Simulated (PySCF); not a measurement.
Gas-phase reaction: 2 InCH3 + F2 + 2 C3H7 (n-propyl) = 2 In(CH3)3 + CH2CF2

Energies from PySCF, thermal terms from the rigid-rotor harmonic-oscillator model, ideal gas at 1 bar. † marks an energy on the PBE0/def2-TZVP geometry and frequencies. Open shells (unrestricted): C3H7 (n-propyl) (multiplicity 2); the rest are closed-shell singlets. B3LYP is the form with VWN-RPA correlation. In: scalar-relativistic def2 core potential, no spin-orbit coupling. InCH3: computed as isolated molecules; such fragments, hydroxides, amides, oligomers or adducts are transient or little studied in the gas.

B3LYP/def2-TZVP† gives ΔH°(298 K) = -651 kJ.

Task: What do LDA/def2-TZVP†, PBE/def2-TZVP†, BLYP/def2-TZVP† give?

Result: LDA/def2-TZVP†: -801 kJ; PBE/def2-TZVP†: -676 kJ; BLYP/def2-TZVP†: -622 kJ. For scale, ΔH°(298 K) is -651 kJ at this level, -736 kJ at ωB97M-V/def2-TZVP†, and runs from -801 to -594 kJ over the 15 levels computed.
